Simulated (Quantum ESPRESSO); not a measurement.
# How the smearing moves the magnetism of CrTe

How much do the magnetic results of CrTe hang on the smearing?

Program: Quantum ESPRESSO 7.5. Level of theory: PBEsol with U = 3.5 eV on Cr d (ortho-atomic projectors); plane waves with GBRV 1.5 PBEsol potentials, no spin-orbit coupling (settings of the first rung). Results are calculated unless marked as measured.

## Step 1: Starting point

Symmetry: P6_3/mmc, No. 194, hexagonal system. Conventional cell: a = 3.981 Å, b = 3.981 Å, c = 6.211 Å, α = 90.00°, β = 90.00°, γ = 120.00°. Cr has 6 Te at 2.77 Å and 2 Cr at 3.11 Å nearest. Te has 6 Cr at 2.77 Å nearest. Farther neighbours and most contacts between anions are not listed.

The cell comes from the Crystallography Open Database.

## Step 2: Rung 1, start ferro ++

Contents of pw.in:

```
&CONTROL
  calculation = 'scf'
  prefix = 'pwscf'
  outdir = './tmp'
  pseudo_dir = './pseudo'
  disk_io = 'nowf'
/
&SYSTEM
  ibrav = 0
  nat = 4
  ntyp = 2
  ecutwfc = 40
  ecutrho = 280
  nbnd = 31
  occupations = 'smearing'
  smearing = 'fd'
  degauss = 0.02204959
  nspin = 2
  starting_magnetization(1) = 0.2143
  starting_magnetization(2) = 0
/
&ELECTRONS
  conv_thr = 8d-09
  electron_maxstep = 150
  mixing_beta = 0.3
/
ATOMIC_SPECIES
Cr     51.9961 cr_pbesol_v1.5.uspp.F.UPF
Te    127.6000 te_pbesol_v1.uspp.F.UPF
CELL_PARAMETERS bohr
   7.5229997021    0.0000000000    0.0000000000
  -3.7614998511    6.5151088548    0.0000000000
   0.0000000000    0.0000000000   11.7370889601
ATOMIC_POSITIONS crystal
Cr      0.0000000000    0.0000000000    0.0000000000
Cr      0.0000000000    0.0000000000    0.5000000000
Te      0.3333333333    0.6666666667    0.2500000000
Te      0.6666666667    0.3333333333    0.7500000000
K_POINTS automatic
6 6 6 0 0 0
HUBBARD {ortho-atomic}
U Cr-3d 3.5000
```

Started as:

```bash
> OMP_NUM_THREADS=1 mpirun -n 2 pw.x -nk 2 -in pw.in > pw.out
```

The program printed:

```text
Program PWSCF v.7.5 starts

     Message from routine setup:
     using ibrav=0 with symmetry is DISCOURAGED, use correct ibrav instead

     K-points division:     npool     =       2
     Subspace diagonalization in iterative solution of the eigenvalue problem:

     bravais-lattice index     =            0
     lattice parameter (alat)  =       7.5230  a.u.
     unit-cell volume          =     575.2718 (a.u.)^3
     number of atoms/cell      =            4
     number of atomic types    =            2
     number of electrons       =        40.00
     number of Kohn-Sham states=           31
     kinetic-energy cutoff     =      40.0000  Ry
     charge density cutoff     =     280.0000  Ry
     scf convergence threshold =      8.0E-09
     mixing beta               =       0.3000
     number of iterations used =            8  plain     mixing
     Exchange-correlation= SLA  PW   PSX  PSC
                           (   1   4  10   8   0   0   0)
     Hubbard projectors: ortho-atomic
     Hubbard parameters of DFT+U (Dudarev formulation) in eV:
     U(Cr-3d) =  3.5000

     Internal variables: lda_plus_u =T, lda_plus_u_kind = 0

     Internal variables: orbital_resolved =F, hub_pot_fix =F, apply_U = F

     celldm(1)=   7.523000  celldm(2)=   0.000000  celldm(3)=   0.000000
     celldm(4)=   0.000000  celldm(5)=   0.000000  celldm(6)=   0.000000

     crystal axes: (cart. coord. in units of alat)
               a(1) = (   1.000000   0.000000   0.000000 )
               a(2) = (  -0.500000   0.866025   0.000000 )
               a(3) = (   0.000000   0.000000   1.560161 )

     reciprocal axes: (cart. coord. in units 2 pi/alat)
               b(1) = (  1.000000  0.577350 -0.000000 )
               b(2) = (  0.000000  1.154701  0.000000 )
               b(3) = (  0.000000 -0.000000  0.640960 )

     PseudoPot. # 1 for Cr read from file:
     cr_pbesol_v1.5.uspp.F.UPF
     Pseudo is Ultrasoft + core correction, Zval = 14.0

     PseudoPot. # 2 for Te read from file:
     te_pbesol_v1.uspp.F.UPF
     Pseudo is Ultrasoft + core correction, Zval =  6.0

     atomic species   valence    mass     pseudopotential
     Cr               14.00    51.99610     Cr( 1.00)
     Te                6.00   127.60000     Te( 1.00)

     Starting magnetic structure
     atomic species   magnetization
     Cr              0.214
     Te              0.000

     24 Sym. Ops., with inversion, found (12 have fractional translation)

   Cartesian axes

     site n.     atom                  positions (alat units)
         1        Cr     tau(   1) = (   0.0000000   0.0000000   0.0000000  )
         2        Cr     tau(   2) = (   0.0000000   0.0000000   0.7800804  )
         3        Te     tau(   3) = (  -0.0000000   0.5773503   0.3900402  )
         4        Te     tau(   4) = (   0.5000000   0.2886751   1.1701206  )

     number of k points=    28  Fermi-Dirac smearing, width (Ry)=  0.0220
                       cart. coord. in units 2pi/alat
        k(    1) = (   0.0000000   0.0000000   0.0000000), wk =   0.0046296
        k(    2) = (   0.0000000   0.0000000   0.1068266), wk =   0.0092593
        k(    3) = (   0.0000000   0.0000000   0.2136532), wk =   0.0092593
        k(    4) = (   0.0000000   0.0000000  -0.3204798), wk =   0.0046296
        k(    5) = (   0.0000000   0.1924501   0.0000000), wk =   0.0277778
        [... 23 further k-points ...]

     Dense  grid:    45405 G-vectors     FFT dimensions: (  45,  45,  64)

     Smooth grid:    19643 G-vectors     FFT dimensions: (  32,  32,  48)

     Check: negative core charge=   -0.000002
     Generating pointlists ...
     new r_m :   0.2874 (alat units)  2.1622 (a.u.) for type    1
     new r_m :   0.2874 (alat units)  2.1622 (a.u.) for type    2

     Initial potential from superposition of free atoms

     starting charge      37.9996, renormalised to      40.0000

     negative rho (up, down):  1.645E-03 1.061E-03

     STARTING HUBBARD OCCUPATIONS:

     =================== HUBBARD OCCUPATIONS ===================
     ------------------------ ATOM    1 ------------------------
     Tr[ns(  1)] (up, down, total) =   3.40000  0.00000  3.40000
     Atomic magnetic moment for atom   1 =   3.40000
     [... lines left out ...]
     ------------------------ ATOM    2 ------------------------
     Tr[ns(  2)] (up, down, total) =   3.40000  0.00000  3.40000
     Atomic magnetic moment for atom   2 =   3.40000
     [... lines left out ...]
     Number of occupied Hubbard levels =    6.8000

     Atomic wfc used for Hubbard projectors are orthogonalized

     Starting wfcs are   28 randomized atomic wfcs +    3 random wfcs

     Self-consistent Calculation

     iteration #  1     ecut=    40.00 Ry     beta= 0.30
     Davidson diagonalization with overlap
     ethr =  1.00E-02,  avg # of iterations =  5.5

     =================== HUBBARD OCCUPATIONS ===================
     ------------------------ ATOM    1 ------------------------
     Tr[ns(  1)] (up, down, total) =   3.53664  0.31717  3.85381
     Atomic magnetic moment for atom   1 =   3.21947
     [... lines left out ...]
     ------------------------ ATOM    2 ------------------------
     Tr[ns(  2)] (up, down, total) =   3.53664  0.31717  3.85381
     Atomic magnetic moment for atom   2 =   3.21947
     [... lines left out ...]
     Number of occupied Hubbard levels =    7.7076

     negative rho (up, down):  1.199E-03 1.759E-03

     total energy              =    -402.85752242 Ry
     estimated scf accuracy    <       1.83004813 Ry

     total magnetization       =     6.79 Bohr mag/cell
     absolute magnetization    =     6.91 Bohr mag/cell

     iteration #  2     ecut=    40.00 Ry     beta= 0.30
     Davidson diagonalization with overlap
     ethr =  4.58E-03,  avg # of iterations =  3.1

     negative rho (up, down):  5.731E-04 2.087E-03

     total energy              =    -403.34173308 Ry
     estimated scf accuracy    <       0.41738619 Ry

     total magnetization       =     7.77 Bohr mag/cell
     absolute magnetization    =     8.41 Bohr mag/cell

     [... further iterations left out ...]

     iteration # 10     ecut=    40.00 Ry     beta= 0.30
     Davidson diagonalization with overlap
     ethr =  5.02E-09,  avg # of iterations =  2.3

     negative rho (up, down):  0.000E+00 1.052E-02

     total energy              =    -403.43206747 Ry
     estimated scf accuracy    <       0.00000002 Ry

     total magnetization       =     7.99 Bohr mag/cell
     absolute magnetization    =     8.93 Bohr mag/cell

     iteration # 11     ecut=    40.00 Ry     beta= 0.30
     Davidson diagonalization with overlap
     ethr =  5.31E-11,  avg # of iterations =  3.7

     negative rho (up, down):  0.000E+00 1.052E-02

     Magnetic moment per site  (integrated on atomic sphere of radius R)
     atom   1 (R=0.287)  charge= 12.6365  magn=  3.8548
     atom   2 (R=0.287)  charge= 12.6365  magn=  3.8548
     atom   3 (R=0.287)  charge=  3.4525  magn= -0.1853
     atom   4 (R=0.287)  charge=  3.4525  magn= -0.1853

     End of self-consistent calculation

     =================== HUBBARD OCCUPATIONS ===================
     ------------------------ ATOM    1 ------------------------
     Tr[ns(  1)] (up, down, total) =   4.41517  0.24621  4.66138
     Atomic magnetic moment for atom   1 =   4.16897
     [... lines left out ...]
     ------------------------ ATOM    2 ------------------------
     Tr[ns(  2)] (up, down, total) =   4.41517  0.24621  4.66138
     Atomic magnetic moment for atom   2 =   4.16897
     [... lines left out ...]
     Number of occupied Hubbard levels =    9.3228

     [... lines left out ...]
     the Fermi energy is    10.8720 ev

!    total energy              =    -403.43206751 Ry
     estimated scf accuracy    <          6.4E-09 Ry
     smearing contrib. (-TS)   =      -0.03091174 Ry
     internal energy E=F+TS    =    -403.40115577 Ry

     The total energy is F=E-TS. E is the sum of the following terms:
     one-electron contribution =    -221.28502377 Ry
     hartree contribution      =     126.58677166 Ry
     xc contribution           =     -74.02794733 Ry
     ewald contribution        =    -234.85746225 Ry
     Hubbard energy            =       0.18250592 Ry

     total magnetization       =     7.99 Bohr mag/cell
     absolute magnetization    =     8.93 Bohr mag/cell

     convergence has been achieved in  11 iterations

=------------------------------------------------------------------------------=
   JOB DONE.
=------------------------------------------------------------------------------=
```

Wall time 38 s (2 MPI ranks of Intel Xeon 6975P-C (Granite Rapids), shared host); peak memory 0.46 GiB.

Spin moment in the atom's sphere by atom:

| atom | spin moment in the atom's sphere (μB) |
| --- | --- |
| Cr1 | 3.85 |
| Cr2 | 3.85 |
| Te3 | -0.19 |
| Te4 | -0.19 |

This step gave:

* magnetization: 7.991 μB
* final state: ferromagnetic

## Step 3: Rung 1, start antiferro +-

Contents of pw.in:

```
&CONTROL
  calculation = 'scf'
  prefix = 'pwscf'
  outdir = './tmp'
  pseudo_dir = './pseudo'
  disk_io = 'nowf'
/
&SYSTEM
  ibrav = 0
  nat = 4
  ntyp = 3
  ecutwfc = 40
  ecutrho = 280
  nbnd = 28
  occupations = 'smearing'
  smearing = 'fd'
  degauss = 0.02204959
  nspin = 2
  starting_magnetization(1) = 0.2143
  starting_magnetization(2) = -0.2143
  starting_magnetization(3) = 0
/
&ELECTRONS
  conv_thr = 8d-09
  electron_maxstep = 150
  mixing_beta = 0.3
/
ATOMIC_SPECIES
Cr1    51.9961 cr_pbesol_v1.5.uspp.F.UPF
Cr2    51.9961 cr_pbesol_v1.5.uspp.F.UPF
Te    127.6000 te_pbesol_v1.uspp.F.UPF
CELL_PARAMETERS bohr
   7.5229997021    0.0000000000    0.0000000000
  -3.7614998511    6.5151088548    0.0000000000
   0.0000000000    0.0000000000   11.7370889601
ATOMIC_POSITIONS crystal
Cr1     0.0000000000    0.0000000000    0.0000000000
Cr2     0.0000000000    0.0000000000    0.5000000000
Te      0.3333333333    0.6666666667    0.2500000000
Te      0.6666666667    0.3333333333    0.7500000000
K_POINTS automatic
6 6 6 0 0 0
HUBBARD {ortho-atomic}
U Cr1-3d 3.5000
U Cr2-3d 3.5000
```

The program printed:

```text
     [... lines left out ...]
Program PWSCF v.7.5 starts
     [... lines left out ...]
     number of atoms/cell      =            4
     [... lines left out ...]
     number of electrons       =        40.00
     number of Kohn-Sham states=           28
     kinetic-energy cutoff     =      40.0000  Ry
     charge density cutoff     =     280.0000  Ry
     scf convergence threshold =      8.0E-09
     [... lines left out ...]
     12 Sym. Ops., with inversion, found
     [... lines left out ...]
     number of k points=    34  Fermi-Dirac smearing, width (Ry)=  0.0220
     [... lines left out ...]
     iteration # 15     ecut=    40.00 Ry     beta= 0.30
     [... lines left out ...]
     Magnetic moment per site  (integrated on atomic sphere of radius R)
     atom   1 (R=0.287)  charge= 12.6237  magn=  3.7894
     atom   2 (R=0.287)  charge= 12.6237  magn= -3.7894
     atom   3 (R=0.287)  charge=  3.4448  magn=  0.0000
     atom   4 (R=0.287)  charge=  3.4448  magn=  0.0000
     [... lines left out ...]
     Tr[ns(  1)] (up, down, total) =   4.36976  0.28576  4.65552
     [... lines left out ...]
     Tr[ns(  2)] (up, down, total) =   0.28577  4.36974  4.65551
     [... lines left out ...]
     the Fermi energy is    10.7533 ev
!    total energy              =    -403.41244979 Ry
     estimated scf accuracy    <          2.1E-10 Ry
     smearing contrib. (-TS)   =      -0.05027318 Ry
     [... lines left out ...]
     total magnetization       =     0.00 Bohr mag/cell
     absolute magnetization    =     8.47 Bohr mag/cell
     convergence has been achieved in  15 iterations
```

It took 58 s on 2 MPI ranks; peak memory 0.47 GiB.

Spin moment in the atom's sphere by atom:

| atom | spin moment in the atom's sphere (μB) |
| --- | --- |
| Cr1 | 3.79 |
| Cr2 | -3.79 |
| Te3 | 0.00 |
| Te4 | 0.00 |

This step gave:

| Item | Value |
| --- | --- |
| magnetization | 0 μB |
| final state | antiferromagnetic |

## Step 4: Rung 2, start ferro ++

Contents of pw.in:

```
&CONTROL
  calculation = 'scf'
  prefix = 'pwscf'
  outdir = './tmp'
  pseudo_dir = './pseudo'
  disk_io = 'nowf'
/
&SYSTEM
  ibrav = 0
  nat = 4
  ntyp = 2
  ecutwfc = 40
  ecutrho = 280
  nbnd = 31
  occupations = 'smearing'
  smearing = 'fd'
  degauss = 0.00734986
  nspin = 2
  starting_magnetization(1) = 0.2143
  starting_magnetization(2) = 0
/
&ELECTRONS
  conv_thr = 8d-09
  electron_maxstep = 150
  mixing_beta = 0.3
/
ATOMIC_SPECIES
Cr     51.9961 cr_pbesol_v1.5.uspp.F.UPF
Te    127.6000 te_pbesol_v1.uspp.F.UPF
CELL_PARAMETERS bohr
   7.5229997021    0.0000000000    0.0000000000
  -3.7614998511    6.5151088548    0.0000000000
   0.0000000000    0.0000000000   11.7370889601
ATOMIC_POSITIONS crystal
Cr      0.0000000000    0.0000000000    0.0000000000
Cr      0.0000000000    0.0000000000    0.5000000000
Te      0.3333333333    0.6666666667    0.2500000000
Te      0.6666666667    0.3333333333    0.7500000000
K_POINTS automatic
6 6 6 0 0 0
HUBBARD {ortho-atomic}
U Cr-3d 3.5000
```

The program printed:

```text
     [... lines left out ...]
Program PWSCF v.7.5 starts
     [... lines left out ...]
     number of atoms/cell      =            4
     [... lines left out ...]
     number of electrons       =        40.00
     number of Kohn-Sham states=           31
     kinetic-energy cutoff     =      40.0000  Ry
     charge density cutoff     =     280.0000  Ry
     scf convergence threshold =      8.0E-09
     [... lines left out ...]
     24 Sym. Ops., with inversion, found (12 have fractional translation)
     [... lines left out ...]
     number of k points=    28  Fermi-Dirac smearing, width (Ry)=  0.0073
     [... lines left out ...]
     iteration # 12     ecut=    40.00 Ry     beta= 0.30
     [... lines left out ...]
     Magnetic moment per site  (integrated on atomic sphere of radius R)
     atom   1 (R=0.287)  charge= 12.6398  magn=  3.8657
     atom   2 (R=0.287)  charge= 12.6398  magn=  3.8657
     atom   3 (R=0.287)  charge=  3.4527  magn= -0.1912
     atom   4 (R=0.287)  charge=  3.4527  magn= -0.1912
     [... lines left out ...]
     Tr[ns(  1)] (up, down, total) =   4.42574  0.24171  4.66745
     [... lines left out ...]
     Tr[ns(  2)] (up, down, total) =   4.42574  0.24171  4.66745
     [... lines left out ...]
     the Fermi energy is    10.9021 ev
!    total energy              =    -403.41852210 Ry
     estimated scf accuracy    <          2.0E-10 Ry
     smearing contrib. (-TS)   =      -0.00348958 Ry
     [... lines left out ...]
     total magnetization       =     8.00 Bohr mag/cell
     absolute magnetization    =     8.97 Bohr mag/cell
     convergence has been achieved in  12 iterations
```

Wall time 42 s (2 MPI ranks); peak memory 0.34 GiB.

This step gave:

| Property | Result |
| --- | --- |
| magnetization | 8 μB |
| final state | ferromagnetic |
| largest moment | 3.866 μB |

## Step 5: Rung 2, start antiferro +-

Contents of pw.in:

```
&CONTROL
  calculation = 'scf'
  prefix = 'pwscf'
  outdir = './tmp'
  pseudo_dir = './pseudo'
  disk_io = 'nowf'
/
&SYSTEM
  ibrav = 0
  nat = 4
  ntyp = 3
  ecutwfc = 40
  ecutrho = 280
  nbnd = 28
  occupations = 'smearing'
  smearing = 'fd'
  degauss = 0.00734986
  nspin = 2
  starting_magnetization(1) = 0.2143
  starting_magnetization(2) = -0.2143
  starting_magnetization(3) = 0
/
&ELECTRONS
  conv_thr = 8d-09
  electron_maxstep = 150
  mixing_beta = 0.3
/
ATOMIC_SPECIES
Cr1    51.9961 cr_pbesol_v1.5.uspp.F.UPF
Cr2    51.9961 cr_pbesol_v1.5.uspp.F.UPF
Te    127.6000 te_pbesol_v1.uspp.F.UPF
CELL_PARAMETERS bohr
   7.5229997021    0.0000000000    0.0000000000
  -3.7614998511    6.5151088548    0.0000000000
   0.0000000000    0.0000000000   11.7370889601
ATOMIC_POSITIONS crystal
Cr1     0.0000000000    0.0000000000    0.0000000000
Cr2     0.0000000000    0.0000000000    0.5000000000
Te      0.3333333333    0.6666666667    0.2500000000
Te      0.6666666667    0.3333333333    0.7500000000
K_POINTS automatic
6 6 6 0 0 0
HUBBARD {ortho-atomic}
U Cr1-3d 3.5000
U Cr2-3d 3.5000
```

The program printed:

```text
     [... lines left out ...]
Program PWSCF v.7.5 starts
     [... lines left out ...]
     number of atoms/cell      =            4
     [... lines left out ...]
     number of electrons       =        40.00
     number of Kohn-Sham states=           28
     kinetic-energy cutoff     =      40.0000  Ry
     charge density cutoff     =     280.0000  Ry
     scf convergence threshold =      8.0E-09
     [... lines left out ...]
     12 Sym. Ops., with inversion, found
     [... lines left out ...]
     number of k points=    34  Fermi-Dirac smearing, width (Ry)=  0.0073
     [... lines left out ...]
     iteration # 14     ecut=    40.00 Ry     beta= 0.30
     [... lines left out ...]
     Magnetic moment per site  (integrated on atomic sphere of radius R)
     atom   1 (R=0.287)  charge= 12.6267  magn=  3.8040
     atom   2 (R=0.287)  charge= 12.6267  magn= -3.8039
     atom   3 (R=0.287)  charge=  3.4395  magn=  0.0000
     atom   4 (R=0.287)  charge=  3.4395  magn=  0.0000
     [... lines left out ...]
     Tr[ns(  1)] (up, down, total) =   4.38153  0.27905  4.66058
     [... lines left out ...]
     Tr[ns(  2)] (up, down, total) =   0.27910  4.38149  4.66059
     [... lines left out ...]
     the Fermi energy is    10.7212 ev
!    total energy              =    -403.38697742 Ry
     estimated scf accuracy    <          2.6E-09 Ry
     smearing contrib. (-TS)   =      -0.00758887 Ry
     [... lines left out ...]
     total magnetization       =     0.00 Bohr mag/cell
     absolute magnetization    =     8.51 Bohr mag/cell
     convergence has been achieved in  14 iterations
```

The job ended after 52 s (2 MPI ranks; peak memory 0.42 GiB; 1.7 min of CPU time).

Numbers from this step:

```
magnetization  : 0 μB
final state    : antiferromagnetic
largest moment : 3.804 μB
```

[end of part 1 of 3]

[Logs and program files are shortened in this print: banners, set-up blocks, solver, clock and traceback lines can be left out without a mark of their own.]

[Logs are printed without paths, hosts, clocks, repeated set-up lines and the standing remarks that a program may print on its own settings, such as how far it seeks lower states.]

[Hosts, paths, dates, database ids (printed as entryN), source tags and the programs' standing remarks are cut or masked in the printed files.]

[Where a cell is said to come from a database of computed structures, the database is the Materials Project.]
